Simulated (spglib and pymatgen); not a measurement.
The cell below is in an arbitrary setting: basis, origin, orientation and order of atoms are not standard.

```yaml
crystal:
  lattice:
    - [-3.25657, -14.05628, 4.40051]
    - [-6.90720, -5.64113, 0.85395]
    - [2.02904, -5.70536, -2.81008]
  atoms:
    - { symbol: Cl, position: [0.82498, 0.74036, 0.49223] }
    - { symbol: Cl, position: [0.95644, 0.98983, 0.49503] }
    - { symbol: Cl, position: [0.30758, 0.30275, 0.65739] }
    - { symbol: Cl, position: [0.43904, 0.55222, 0.66019] }
    - { symbol: O, position: [0.70230, 0.60333, 0.32298] }
    - { symbol: O, position: [0.20936, 0.05313, 0.17959] }
    - { symbol: O, position: [0.05466, 0.23945, 0.97283] }
    - { symbol: O, position: [0.37376, 0.95519, 0.33728] }
    - { symbol: O, position: [0.89026, 0.33739, 0.81514] }
    - { symbol: O, position: [0.56172, 0.68925, 0.82944] }
    - { symbol: Rb, position: [0.34822, 0.31529, 0.09477] }
    - { symbol: Rb, position: [0.91580, 0.97729, 0.05765] }
    - { symbol: Se, position: [0.39254, 0.79822, 0.18258] }
    - { symbol: Se, position: [0.87148, 0.49436, 0.96984] }
    - { symbol: Y, position: [0.37913, 0.91797, 0.68802] }
    - { symbol: Y, position: [0.88489, 0.37461, 0.46440] }
```

Q: Find the space group, the conventional cell and the occupied Wyckoff positions.

A: Triclinic, point group -1, Pearson symbol aP16; the primitive cell holds 16 atoms. Sites, in one of the equivalent choices of origin:

Space group P-1 (No. 2); a = 6.676 Å, b = 7.098 Å, c = 8.959 Å, α = 81.40°, β = 74.71°, γ = 88.93°

```csv
atom,site,symmetry,x,y,z
Rb,2i,1,0.2652,0.2838,0.6148
Y,2i,1,0.3589,0.7471,0.0188
Se,2i,1,0.1331,0.2395,0.0875
Cl,2i,1,0.2567,0.6756,0.3320
Cl,2i,1,0.6090,0.1930,0.2870
O,2i,1,0.3193,0.4226,0.0158
O,2i,1,0.3171,0.0703,0.0273
O,2i,1,0.0028,0.7418,0.0507
```

Structure: Materials Project mp-1209082, relaxed with DFT. (spglib and pymatgen; tolerance 0.01 Å.)
